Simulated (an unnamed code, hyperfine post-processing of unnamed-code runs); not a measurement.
# Na3Li3Mn2P2C2O14: paramagnetic NMR shifts, part 2 of 2

Wanted: contact shifts and dipolar anisotropies of 7Li, 31P and 23Na in paramagnetic Na3Li3Mn2P2C2O14 at 320 K.

DFT, PBEsol+U, plane-wave PAW, default files, collinear spin, scalar-relativistic.

So far. Step 2 (Saturated spin state): Spin density in the bc plane at fractional x = 0.219, with atoms of Mn and Na and O and C and Li within 0.2 Å of it.

## 3. Spin flips

Above the ordering point the moments are not free: their couplings set the Weiss constant, which scales every shift. Reversing one ion measures these couplings, and shows at once how much of each shift that ion sends.

input.yaml reads:

```yaml
crystal:
  lattice:
    - [5.1610547758, 0.0, 0.0]
    - [-0.1020617437, 6.7567287752, 0.0]
    - [-0.1815248625, -0.6705187019, 8.7954562129]
  atoms:
    - { symbol: Mn, position: [0.2187997977, 0.2363003315, 0.3479994168], spin: -4.2 }
    - { symbol: Mn, position: [0.7814015998, 0.7627178145, 0.6358389552], spin: 4.1 }
    - { symbol: P, position: [0.2872773025, 0.7516800686, 0.4180178237] }
    - { symbol: P, position: [0.7118911757, 0.2500575667, 0.572733117] }
    - { symbol: Na, position: [0.7529695238, 0.4837961209, 0.2431656233] }
    - { symbol: Na, position: [0.2464650108, 0.5273726763, 0.7617185271] }
    - { symbol: Na, position: [0.7180087493, 0.1679093321, 0.9175119611] }
    - { symbol: O, position: [0.6624853677, 0.7693282543, 0.1040529629] }
    - { symbol: O, position: [0.0178714448, 0.2378887092, 0.1032025879] }
    - { symbol: O, position: [0.4449350374, 0.232289057, 0.1321399955] }
    - { symbol: O, position: [0.182012238, 0.9109221019, 0.3134942204] }
    - { symbol: O, position: [0.1962683185, 0.5491107185, 0.3437615929] }
    - { symbol: O, position: [0.5895276633, 0.7660035533, 0.4243642722] }
    - { symbol: O, position: [0.8078826883, 0.2171465749, 0.4070056748] }
    - { symbol: O, position: [0.189262513, 0.7892571752, 0.5836095791] }
    - { symbol: O, position: [0.4090237596, 0.2384930044, 0.5676615544] }
    - { symbol: O, position: [0.8056221037, 0.4510215308, 0.6508382202] }
    - { symbol: O, position: [0.8196301033, 0.0845386778, 0.669307881] }
    - { symbol: O, position: [0.6062790324, 0.7745988774, 0.8536637097] }
    - { symbol: O, position: [1.0075489071, 0.7444759263, 0.9513769188] }
    - { symbol: O, position: [0.2697388558, 0.2339101967, 0.8970367114] }
    - { symbol: C, position: [0.2424724811, 0.2361161807, 0.0423004267] }
    - { symbol: C, position: [0.7627185301, 0.7607197128, 0.9698834442] }
    - { symbol: Li, position: [0.2803923013, 0.810059334, 0.1013063784] }
    - { symbol: Li, position: [0.7847122236, 0.9422670464, 0.2911260601] }
    - { symbol: Li, position: [0.2048022716, 0.0720184578, 0.6968833853] }
magnetization:
  spin_polarized: true
kpoints:
  mp_grid: { grid: [4, 3, 3] }
scf:
  lower_state_search: "off"
  occupations: { method: fermi_dirac, width: 0.02 }
hamiltonian:
  xc: pbesol
  hubbard: [{ species: Mn, l: d, u_eff: 3.9 }]
output:
  efg:
    contact_densities: true
    quadrupole_moments_barn: { Mn: 0.33, Na: 0.104, O: -0.02558, Li: -0.0401 }
  forces: false
```

Command:

```
> dft run input.yaml --threads 8 --pin off --max-ram 16384MiB --backend cpu --events-out ev --progress --plain --runs-dir out
```

Output:

```text
[a pick of lines, long numbers rounded; other set-up, energy and force rows are left out]
[...]
atom   1  Mn V_zz =    +2.245806   η = 0.5576   by run symmetry: allowed   C_q = +17.9201 MHz
[...]
atom   2  Mn V_zz =    +3.847760   η = 0.2894   by run symmetry: allowed   C_q = +30.7027 MHz
[...]
atom   3  P  V_zz =    -0.920954   η = 0.3000   by run symmetry: allowed
[...]
atom   4  P  V_zz =    -0.695308   η = 0.4835   by run symmetry: allowed
[...]
atom   5  Na V_zz =    -0.740208   η = 0.8569   by run symmetry: allowed   C_q = -1.8614 MHz
[...]
atom   6  Na V_zz =    -0.537350   η = 0.4644   by run symmetry: allowed   C_q = -1.3513 MHz
[...]
atom   7  Na V_zz =    +2.283224   η = 0.4769   by run symmetry: allowed   C_q = +5.7416 MHz
[...]
atom   8  O  V_zz =   +11.741754   η = 0.8952   by run symmetry: allowed   C_q = -7.2625 MHz
[...]
atom  16  O  V_zz =    +8.520132   η = 0.3353   by run symmetry: allowed   C_q = -5.2699 MHz
[...]
atom  17  O  V_zz =    +9.057296   η = 0.1203   by run symmetry: allowed   C_q = -5.6021 MHz
[...]
atom  18  O  V_zz =    +8.867596   η = 0.1269   by run symmetry: allowed   C_q = -5.4848 MHz
[...]
atom  19  O  V_zz =   +11.491055   η = 0.7443   by run symmetry: allowed   C_q = -7.1075 MHz
[...]
atom  20  O  V_zz =   -11.435773   η = 0.9755   by run symmetry: allowed   C_q = +7.0733 MHz
[...]
atom  21  O  V_zz =   +11.821099   η = 0.9332   by run symmetry: allowed   C_q = -7.3116 MHz
[...]
atom  22  C  V_zz =    +2.575785   η = 0.0631   by run symmetry: allowed
[...]
atom  23  C  V_zz =    +2.526864   η = 0.1018   by run symmetry: allowed
[...]
atom  24  Li V_zz =    +0.338740   η = 0.6143   by run symmetry: allowed   C_q = -0.3284 MHz
[...]
atom  25  Li V_zz =    -0.147528   η = 0.8928   by run symmetry: allowed   C_q = +0.1430 MHz
[...]
atom  26  Li V_zz =    +0.149633   η = 0.1195   by run symmetry: allowed   C_q = -0.1451 MHz
[...]
Occupation matrices written to <dir>
```

It took 36 s on 8 threads of Arm Neoverse V1, shared host; peak memory 2.4 GiB; 4.7 min of CPU time.

The parallel state has -22614.0499 eV at zero smearing. Each flip reverses one ion with all its periodic images. It gives an energy and, by half the change of the contact field, the share of that set of ions in each shift at 320 K (ppm; atoms of one site can get unlike shares):

```
atom reversed  energy (eV)  change (meV)  Li(1)  Li(2)  Li(3)  P(1)  P(2)  Na(1)  Na(2)
          Mn1  -22614.0513          -1.4     42    -20     48  8560  5330   -183     95
          Mn2  -22614.0513          -1.4     28     60   -6.2  6610  8660     91   -210
```

In mean-field theory Θ = ΔE (S + 1) / (6 S k_B), as a plain mean over the flips, not weighted by how often each ion occurs: Θ = -4 K. Couplings between an ion and its own images are missing, and in this cell images lie no farther than 1.2 times the shortest distance between magnetic ions, so couplings that may matter are lost and this Θ is not relied on. Θ = 0 is used for the shifts.

## 4. Cost against result

Spin transfer to the ligands hangs on how far the functional delocalises the open shell, so other levels show how much the fields depend on it.

Contact fields (T) with all moments parallel; times on 8 threads of Arm Neoverse V1, shared host.

```
              level  moment (μB)  time   Li(1)    Li(2)    Li(3)  P(1)  P(2)    Na(1)
PBEsol +U Mn 3.9 eV        10.00  44 s  0.0142  0.00827  0.00856  3.10  2.86  -0.0188
             PBEsol        10.00  35 s  0.0193   0.0159   0.0171  3.92  3.61  -0.0135
  PBEsol +U Mn 5 eV        10.00  35 s  0.0133  0.00707  0.00717  2.92  2.69  -0.0174
```

## 5. Shifts at temperature

The shift is δ = B · g μB (S + 1) / (3 k_B (T − Θ)) with g = 2; at 320 K and Θ = 0 K one tesla gives 4898 ppm. The anisotropy is a sum over point dipoles on the Mn ions, scaled alike; on atoms bound to Mn, spin in their own p shell adds an anisotropy that this leaves out.

```
 site  nucleus  δ_iso (ppm)  reduced anisotropy (ppm)  asymmetry
Li(1)      7Li           70                       914       0.63
Li(2)      7Li           40                       872       0.68
Li(3)      7Li           42                       794       0.63
 P(1)      31P        15200                     -1200       0.26
 P(2)      31P        14000                     -1150       0.37
Na(1)     23Na          -92                       750       0.51
Na(2)     23Na         -114                       722       0.76
Na(3)     23Na          793                      1060       0.27
 C(1)      13C          677                      2610       0.03
 C(2)      13C         1250                      2070       0.02
 O(1)      17O          898                       771       0.29
 O(2)      17O         8860                      3490       0.10
 O(3)      17O         9830                      3920       0.16
 O(4)      17O        15100                      4040       0.09
 O(5)      17O        17600                      4650       0.13
 O(6)      17O        12300                      3990       0.20
 O(7)      17O        15000                      4990       0.23
 O(8)      17O        13800                      5110       0.23
 O(9)      17O        12400                      3610       0.22
O(10)      17O        16900                      4530       0.10
O(11)      17O        16100                      4130       0.08
O(12)      17O        11100                      4660       0.10
O(13)      17O         1610                      1880       0.05
O(14)      17O          429                       920       0.22
```

The reduced anisotropy is δ_zz − δ_iso, with zz the principal value farthest from δ_iso. The Weiss constant adds its own doubt: exchange couplings from semilocal functionals with a U can miss even their sign, and a Θ lower by 100 K would lower every shift by 24 %.

7Li MAS at 7.05 T (116.7 MHz), 40 kHz, 320 K; contact and dipolar shift alone, no orbital or quadrupolar part; lines under 1.5 % of the strongest are left out. NMR lines, with heights relative to the strongest:

```
position (ppm)         label  intensity
        -988.1      Li(2) -3        3.4
        -986.7      Li(3) -3        2.2
        -959.0      Li(1) -3        3.6
        -645.2      Li(2) -2         15
        -643.8      Li(3) -2         11
        -616.1      Li(1) -2         16
        -302.4      Li(2) -1         66
        -301.0      Li(3) -1         63
        -273.3      Li(1) -1         70
          40.5  Li(2) centre         83
          41.9  Li(3) centre        100
          69.6  Li(1) centre         77
         383.3      Li(2) +1         46
         384.8      Li(3) +1         43
         412.4      Li(1) +1         44
         726.2      Li(2) +2         22
         727.6      Li(3) +2         19
         755.3      Li(1) +2         23
        1069.1      Li(2) +3        5.1
        1070.5      Li(3) +3        3.6
        1098.2      Li(1) +3        5.9
```

31P MAS at 7.05 T (121.6 MHz), 40 kHz, 320 K; contact and dipolar shift alone, no orbital or quadrupolar part; lines under 1.5 % of the strongest are left out. NMR lines, with heights relative to the strongest:

```
position (ppm)        label  intensity
       12669.6      P(2) -4        4.7
       12998.5      P(2) -3         15
       13327.4      P(2) -2         41
       13656.3      P(2) -1         34
       13857.4      P(1) -4        5.6
       13985.1  P(2) centre         58
       14186.3      P(1) -3         16
       14314.0      P(2) +1         98
       14515.2      P(1) -2         43
       14642.9      P(2) +2         32
       14844.0      P(1) -1         29
       14971.8      P(2) +3        6.2
       15172.9  P(1) centre         54
       15501.8      P(1) +1        100
       15830.7      P(1) +2         34
       16159.6      P(1) +3        5.8
```

## 6. What came out

```yaml
spin_of_mn: 2.50
weiss_constant_mean_field_rough_not_used: -4 K
7li_contact_shift_at_320_k_theta_0_k: 70, 40, 42 ppm
31p_contact_shift_at_320_k_theta_0_k: 15200, 14000 ppm
23na_contact_shift_at_320_k_theta_0_k: -92, -114, 793 ppm
13c_contact_shift_at_320_k_theta_0_k: 677, 1250 ppm
```

What this shows: At 320 K the Mn moments shift 7Li on Li(1) by 70 ppm, 7Li on Li(2) by 40 ppm, 7Li on Li(3) by 42 ppm, 31P on P(1) by 15200 ppm, 31P on P(2) by 14000 ppm and 23Na on Na(1) by -92 ppm, scaled with a pure Curie law. No measured Weiss constant is at hand, and the one from single flips is too rough to scale with, so the shifts are given for a pure Curie law; each 30 K of Θ would move them by about 9 %. Over the levels shown that keep the moment, the field at Li(1) runs from 0.0133 T (PBEsol +U Mn 5 eV) to 0.0193 T (PBEsol). 1 further run of this session (trial settings, or flips that did not finish) is not shown. The shift of Na(1) and Na(2) is negative: the spin density at the nucleus is opposite to the Mn moments, the mark of spin polarisation outweighing delocalisation. All this holds only well above the ordering temperature and the strongest exchange, neither of which is computed. The orbital (chemical) shift and the pseudocontact shift from g anisotropy are not included. For anions bound to the magnetic ion the point-dipole anisotropy lacks the spin in their own p orbitals, and their lines are broad and relax fast. On O(14) total and valence fields differ by over a quarter of the total (by up to 0.53 times the total); that core part hangs on the functional and on the program's treatment of the cores, and where it exceeds the total neither size nor sign of the shift is settled. The dipole sum is for a spherical crystallite; bulk susceptibility, which broadens real lines, and quadrupolar couplings are left out.

[Logs are printed without paths, hosts, clocks, repeated set-up lines and the standing remarks that a program may print on its own settings, such as how far it seeks lower states.]

[Hosts, paths, dates, database ids (printed as entryN), source tags and the programs' standing remarks are cut or masked in the printed files.]
